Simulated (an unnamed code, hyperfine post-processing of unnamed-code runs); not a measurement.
# A contact shift by hand: 7Li in KLi2MnPCO7

A spin-polarised calculation (DFT, PBEsol+U, plane-wave PAW, default files (PAW set soft_2), collinear spin, scalar-relativistic; the unnamed code) with all Mn moments parallel (S = 2.5 each) puts a spin density ρ↑ − ρ↓ of -0.0009478 e/Å³, counted along the moments, at one Li nucleus (1 Mn through links of 69° (1) and 82 to 88° (2)). Take g = 2, spin-only moments and Θ = 0 K (a pure Curie law); γ/2π of 7Li is 16.5483 MHz/T.

**Task.** Find the contact field, the hyperfine constant and the contact shift at 330 K and 250 K, supposing that the crystal is a paramagnet with these local moments at both.

1. A spin density ρ_s carries a moment density μB ρ_s, and the contact field is B_c = (2μ₀/3) μB ρ_s. For 1 e/Å³ that is 7.769 T, so B_c = -0.007363 T.

2. With H = A S·I summed over the ions, A = γB_c/(2πS) = 16.5483 × −0.007363 / 2.5 = -0.0487 MHz.

3. In a field B0 the paramagnet reaches only a fraction of saturation, M/M_sat = g μB (S + 1) B0 / [3 k_B (T − Θ)]. At 330 K this is 4.7495e-03 per tesla, or 4.46 % at 9.4 T.

4. The shift is that fraction of B_c over B0, so B0 drops out: δ = -0.007363 × 4.7495e-03 × 10⁶ = -35 ppm at 330 K.

5. At 250 K it scales by (330 − Θ)/(250 − Θ) = 1.320, to -46 ppm.

6. The sign says that the spin at the nucleus is opposite to the Mn moments, as where spin polarisation outweighs delocalisation. Over this level and the 2 others of the session's ladder with the same moment and an open gap (any hybrids aside), the field runs from -0.0230 to -0.00673 T. Orbital and pseudocontact parts are not included.

Wall times in the study that this comes from, which may hold more runs than are used here (unnamed code, KLi2MnPCO7, 26 atoms), all on 4 threads of Intel Xeon 6975P-C (Granite Rapids), shared host:

| run | level | k-mesh | cutoff | runs | wall time |
| --- | --- | --- | --- | --- | --- |
| relaxation of atoms and fields at the nuclei | PBEsol+U, spin-polarised | 4×3×3 | 420 eV | 1 | 2.4 min |
| SCF and fields at the nuclei | PBEsol+U, spin-polarised | 5×4×3 | 420 eV | 3 | 41 to 60 s each |
| SCF and fields at the nuclei | r2SCAN+U, spin-polarised | 5×4×3 | 500 eV | 1 | 87 s |

[Hosts, paths, dates, database ids (printed as entryN), source tags and the programs' standing remarks are cut or masked in the printed files.]
